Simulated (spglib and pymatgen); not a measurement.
Space group I4mm (No. 107); a = 4.2886 Å, b = 4.2886 Å, c = 9.8585 Å, α = 90.00°, β = 90.00°, γ = 90.00°

| atom | site | symmetry | x | y | z |
|---|---|---|---|---|---|
| Eu | 2a | 4mm | 0.0000 | 0.0000 | 0.9971 |
| Co | 2a | 4mm | 0.0000 | 0.0000 | 0.6573 |
| Ge | 2a | 4mm | 0.0000 | 0.0000 | 0.4274 |
| Ge | 4b | 2mm. | 0.0000 | 0.5000 | 0.2506 |

### Question
Describe the stacking of atomic layers parallel to (100) and the surface mesh of an ideal cut.

### Answer
Surface mesh 4.289 Å × 9.859 Å, angle 90.0°, area 42.28 Å². The stacking repeats (up to a lateral shift) every 2.144 Å. Layers (atoms within 0.1 Å grouped), per mesh:

| layer | height (Å) | atoms | gap to next (Å) |
|---|---|---|---|
| 1 | 0.00 | Co Eu Ge3 | 2.14 |

Structure: Materials Project mp-10690, relaxed with DFT. (spglib and pymatgen; tolerance 0.01 Å.)
